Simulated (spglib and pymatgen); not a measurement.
# Ba$_{2}$InIrO$_{6}$: one structure

A powder of Ba$_{2}$InIrO$_{6}$ is trigonal.

Simulated powder pattern, Co Kα, λ = 1.79026 Å (kinematic, ideal powder, no thermal factors, no anomalous dispersion; the 18 strongest lines at most, above 1 %, up to 2θ = 90°):

```tsv
2θ (°)	I/Imax (%)
21.24	17
24.46	4.8
29.09	10
34.63	68
35.10	100
40.78	18
46.22	9.1
50.14	35
54.38	9.3
54.87	11
62.68	27
62.98	20
66.39	7.0
66.83	9.7
74.19	18
77.37	7.6
80.36	5.1
84.54	12
```

Q: Index the lines and give the lattice centring and cell parameters.

A: Centring P, a = b = 5.9363 Å, c = 14.8331 Å, α = β = 90.00°, γ = 120.00°. Lines: 21.24° (0 1 -1 1)+(1 0 -1 1), 24.46° (1 0 -1 2), 29.09° (0 1 -1 3)+(1 0 -1 3), 34.63° (0 1 -1 4)+(1 0 -1 4), 35.10° (1 1 -2 0), 40.78° (1 0 -1 5)+(0 1 -1 5), 46.22° (2 0 -2 3)+(0 2 -2 3), 50.14° (2 0 -2 4)+(0 2 -2 4), 54.38° (0 1 -1 7)+(1 0 -1 7), 54.87° (0 2 -2 5)+(2 0 -2 5), 62.68° (1 2 -3 4)+(2 1 -3 4), 62.98° (3 0 -3 0), 66.39° (2 0 -2 7)+(0 2 -2 7), 66.83° (2 1 -3 5)+(1 2 -3 5), 74.19° (2 2 -4 0), 77.37° (1 2 -3 7)+(2 1 -3 7), 80.36° (2 0 -2 9)+(0 2 -2 9), 84.54° (3 1 -4 4)+(1 3 -4 4). The structure behind the pattern has space group P-3m1 (No. 164); the lines alone need not fix it.

Structure: Materials Project mp-638553, relaxed with DFT. Analysis: spglib and pymatgen, 0.01 Å.
